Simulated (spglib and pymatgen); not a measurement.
# NbFeO4 in P2/c

Space group P2/c (No. 13); a = 4.582 Å, b = 5.593 Å, c = 5.025 Å, α = 90.00°, β = 91.73°, γ = 90.00°

```
atom  site  symmetry       x       y       z
----  ----  --------  ------  ------  ------
Nb      2e         2  0.0000  0.1801  0.2500
Fe      2f         2  0.5000  0.6443  0.2500
O       4g         1  0.2763  0.3870  0.0750
O       4g         1  0.2312  0.1169  0.5842
```

Question: Generate every atomic position in the conventional cell.

Answer: 12 atoms, in fractional coordinates:

```json
[
 {"atom": "Nb", "x": "0.0000", "y": "0.1801", "z": "0.2500"},
 {"atom": "Nb", "x": "0.0000", "y": "0.8199", "z": "0.7500"},
 {"atom": "Fe", "x": "0.5000", "y": "0.3557", "z": "0.7500"},
 {"atom": "Fe", "x": "0.5000", "y": "0.6443", "z": "0.2500"},
 {"atom": "O", "x": "0.2763", "y": "0.3870", "z": "0.0750"},
 {"atom": "O", "x": "0.2763", "y": "0.6130", "z": "0.5750"},
 {"atom": "O", "x": "0.7237", "y": "0.3870", "z": "0.4250"},
 {"atom": "O", "x": "0.7237", "y": "0.6130", "z": "0.9250"},
 {"atom": "O", "x": "0.2312", "y": "0.1169", "z": "0.5842"},
 {"atom": "O", "x": "0.2312", "y": "0.8831", "z": "0.0842"},
 {"atom": "O", "x": "0.7688", "y": "0.1169", "z": "0.9158"},
 {"atom": "O", "x": "0.7688", "y": "0.8831", "z": "0.4158"}
]
```

The structure is the DFT-relaxed one (GGA, GGA+U or r2SCAN) of Materials Project entry mp-22194. Worked out with spglib and pymatgen to 0.01 Å.
